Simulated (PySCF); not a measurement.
Gas-phase reaction: CF₄ + C₄H₁₀ (isobutane) + CH₂F₂ ⇌ 6 CH₂F

Energies from PySCF, thermal terms from the rigid-rotor harmonic-oscillator model, ideal gas at 1 bar. † marks an energy on the PBE0/def2-TZVP geometry and frequencies; other levels use their own. MP2 and CCSD(T) freeze the core. 6-31G* has spherical d functions here. Open shells (unrestricted): CH₂F (multiplicity 2); the rest are closed-shell singlets. B3LYP is the form with VWN-RPA correlation. CH₂F: computed as isolated molecules; such fragments, hydroxides, amides, oligomers or adducts are transient or little studied in the gas. MP2 isn't extrapolated to the basis-set limit. CCSD(T) isn't extrapolated to the basis-set limit.

```
level               ΔH°(298 K), kJ
------------------  --------------
B3LYP/6-31G*                  1314
BLYP/def2-TZVP†               1169
CCSD(T)/def2-SVP†             1359
HF/def2-TZVP†                  974
MP2/def2-SVP†                    …
PBE/def2-SVP                     …
ωB97M-V/def2-TZVP†               …
ωB97X-V/def2-TZVP†               …
```

Task: What belongs in the gaps?

Result: 
- MP2/def2-SVP†, ΔH°(298 K), kJ: 1415
- PBE/def2-SVP, ΔH°(298 K), kJ: 1347
- ωB97M-V/def2-TZVP†, ΔH°(298 K), kJ: 1340
- ωB97X-V/def2-TZVP†, ΔH°(298 K), kJ: 1329
